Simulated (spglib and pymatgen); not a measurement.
Space group P2₁3 (No. 198); a = b = c = 6.287 Å, α = β = γ = 90.00°

| atom | site | symmetry | x | y | z |
|---|---|---|---|---|---|
| Sb | 4a | .3. | 0.6189 | 0.6189 | 0.6189 |
| Pt | 4a | .3. | 0.9935 | 0.9935 | 0.9935 |
| S | 4a | .3. | 0.3852 | 0.3852 | 0.3852 |

Q: Which tensor components does the point group allow?

A: 
| Quantity | Result |
|---|---|
| Point group | 23 |
| Centre of inversion | no |
| Chiral (Sohncke) group | yes |
| Spontaneous polarisation | forbidden |
| Dielectric tensor | 1 independent; non-zero ε11, ε22, ε33 |
| Piezoelectric tensor | 1 independent; non-zero d14, d25, d36 |
| Elastic tensor | 3 independent; non-zero C11, C12, C13, C22, C23, C33, C44, C55, C66 |

(Cartesian frame: a along x, b in the xy plane; Voigt indices.)

The structure is the DFT-relaxed one (GGA, GGA+U or r2SCAN) of Materials Project entry mp-1102850. (spglib and pymatgen; tolerance 0.01 Å.)
